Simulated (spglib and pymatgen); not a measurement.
Space group P-62m (No. 189); a = 7.1363 Å, b = 7.1363 Å, c = 3.5973 Å, α = 90.00°, β = 90.00°, γ = 120.00°

```json
[
 {"atom": "Sc", "site": "3f", "symmetry": "m2m", "x": "0.0000", "y": "0.3987", "z": "0.0000"},
 {"atom": "Ni", "site": "1a", "symmetry": "-62m", "x": "0.0000", "y": "0.0000", "z": "0.0000"},
 {"atom": "Ni", "site": "2d", "symmetry": "-6..", "x": "0.3333", "y": "0.6667", "z": "0.5000"},
 {"atom": "Sn", "site": "3g", "symmetry": "m2m", "x": "0.2679", "y": "0.2679", "z": "0.5000"}
]
```

Task: Describe the stacking of atomic layers parallel to (100) and the surface mesh of an ideal cut.

Result: Surface mesh 3.597 Å × 7.136 Å, angle 90.0°, area 25.67 Å². The stacking repeats (up to a lateral shift) every 6.180 Å. Layers (atoms within 0.1 Å grouped), per mesh:

```tsv
layer	height (Å)	atoms	gap to next (Å)
1	0.00	Ni Sc Sn	1.66
2	1.66	Sn	0.40
3	2.06	Ni	0.40
4	2.46	Sc	1.25
5	3.72	Sc	0.40
6	4.12	Ni	0.40
7	4.52	Sn	1.66
```

Coordinates from mp-1078355 of the Materials Project (computed, not measured). Worked out with spglib and pymatgen to 0.01 Å.
